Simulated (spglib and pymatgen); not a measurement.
## SmMgTl in P-62m

Space group P-62m (No. 189); a = b = 7.632 Å, c = 4.687 Å, α = β = 90.00°, γ = 120.00°

| atom | site | symmetry | x | y | z |
|---|---|---|---|---|---|
| Sm | 3f | m2m | 0.0000 | 0.5729 | 0.0000 |
| Mg | 3g | m2m | 0.7567 | 0.7567 | 0.5000 |
| Tl | 2d | -6.. | 0.3333 | 0.6667 | 0.5000 |
| Tl | 1a | -62m | 0.0000 | 0.0000 | 0.0000 |

**Question.** List all atoms of the conventional cell.

**Answer.** 9 atoms, in fractional coordinates:

```
atom       x       y       z
----  ------  ------  ------
Sm    0.0000  0.5729  0.0000
Sm    0.4271  0.4271  0.0000
Sm    0.5729  0.0000  0.0000
Mg    0.0000  0.2433  0.5000
Mg    0.2433  0.0000  0.5000
Mg    0.7567  0.7567  0.5000
Tl    0.3333  0.6667  0.5000
Tl    0.6667  0.3333  0.5000
Tl    0.0000  0.0000  0.0000
```

The structure is the DFT-relaxed one (GGA, GGA+U or r2SCAN) of Materials Project entry mp-11987. (spglib and pymatgen; tolerance 0.01 Å.)
